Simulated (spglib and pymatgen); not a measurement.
The cell below is in an arbitrary setting: basis, origin, orientation and order of atoms are not standard.

```cif
data_O12Ru2Sr4Yb2
_chemical_formula_sum 'O12 Ru2 Sr4 Yb2'
_space_group_name_H-M_alt 'P 1'
_space_group_IT_number 1
_cell_length_a 11.59047
_cell_length_b 9.99880
_cell_length_c 15.29303
_cell_angle_alpha 29.531
_cell_angle_beta 160.815
_cell_angle_gamma 149.618
loop_
_space_group_symop_operation_xyz
  'x, y, z'
loop_
_atom_site_label
_atom_site_type_symbol
_atom_site_fract_x
_atom_site_fract_y
_atom_site_fract_z
_atom_site_occupancy
O1 O 0.08609 0.76701 0.43211 1
O2 O 0.01613 0.07483 0.97475 1
O3 O 0.63477 0.60862 0.05667 1
O4 O 0.42829 0.69406 0.35019 1
O5 O 0.67393 0.14778 0.05667 1
O6 O 0.46745 0.23322 0.35019 1
O7 O 0.12873 0.68743 0.97475 1
O8 O 0.26527 0.17137 0.89715 1
O9 O 0.83695 0.67047 0.50971 1
O10 O 0.97349 0.15441 0.43211 1
O11 O 0.72439 0.13049 0.89715 1
O12 O 0.37783 0.71135 0.50971 1
Ru1 Ru 0.55111 0.92092 0.20343 1
Ru2 Ru 0.05111 0.92092 0.20343 1
Sr1 Sr 0.35208 0.71319 0.96229 1
Sr2 Sr 0.76786 0.62897 0.96229 1
Sr3 Sr 0.75014 0.12865 0.44457 1
Sr4 Sr 0.33436 0.21287 0.44457 1
Yb1 Yb 0.05111 0.42092 0.70343 1
Yb2 Yb 0.55111 0.42092 0.70343 1
```

Task: Determine the space group and list the independent atoms.

Result: Monoclinic, point group 2/m, Pearson symbol mP20; the primitive cell holds 20 atoms. Sites, in one of the equivalent choices of origin:

Space group P2₁/c (No. 14); a = 5.779 Å, b = 5.862 Å, c = 9.999 Å, α = 90.00°, β = 124.91°, γ = 90.00°

```json
[
 {"atom": "Sr", "site": "4e", "symmetry": "1", "x": "0.2411", "y": "0.0421", "z": "0.2502"},
 {"atom": "Yb", "site": "2b", "symmetry": "-1", "x": "0.5000", "y": "0.5000", "z": "0.5000"},
 {"atom": "Ru", "site": "2c", "symmetry": "-1", "x": "0.0000", "y": "0.0000", "z": "0.5000"},
 {"atom": "O", "site": "4e", "symmetry": "1", "x": "0.1468", "y": "0.2696", "z": "0.4573"},
 {"atom": "O", "site": "4e", "symmetry": "1", "x": "0.3063", "y": "0.4796", "z": "0.2300"},
 {"atom": "O", "site": "4e", "symmetry": "1", "x": "0.7713", "y": "0.3063", "z": "0.0398"}
]
```

Structure: Materials Project mp-555510, relaxed with DFT. Analysis: spglib and pymatgen, 0.01 Å.
